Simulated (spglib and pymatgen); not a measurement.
## Ho2B4C in Immm

Space group Immm (No. 71); a = 3.2606 Å, b = 6.5707 Å, c = 7.4697 Å, α = β = γ = 90.00°

```csv
atom,site,symmetry,x,y,z
Ho,4j,mm2,0.5000,0.0000,0.2335
B,4h,m2m,0.0000,0.1340,0.5000
B,4g,m2m,0.0000,0.2269,0.0000
C,2a,mmm,0.0000,0.0000,0.0000
```

The cell is strained by -3 % along [001]; perpendicular directions and fractional coordinates are kept.

**Question.** Give the symmetry of the changed crystal and its independent sites.

**Answer.** Orthorhombic, point group mmm (order 8, from 8), Pearson symbol oI14. (No energy is implied.) Sites in one of the equivalent settings:

Space group Immm (No. 71); a = 3.261 Å, b = 6.571 Å, c = 7.246 Å, α = β = γ = 90.00°

| atom | site | symmetry | x | y | z |
|---|---|---|---|---|---|
| Ho | 4j | mm2 | 0.5000 | 0.0000 | 0.2335 |
| B | 4h | m2m | 0.0000 | 0.1340 | 0.5000 |
| B | 4g | m2m | 0.0000 | 0.2270 | 0.0000 |
| C | 2a | mmm | 0.0000 | 0.0000 | 0.0000 |

Structure: Materials Project mp-1025183, relaxed with DFT. (spglib and pymatgen; tolerance 0.01 Å.)
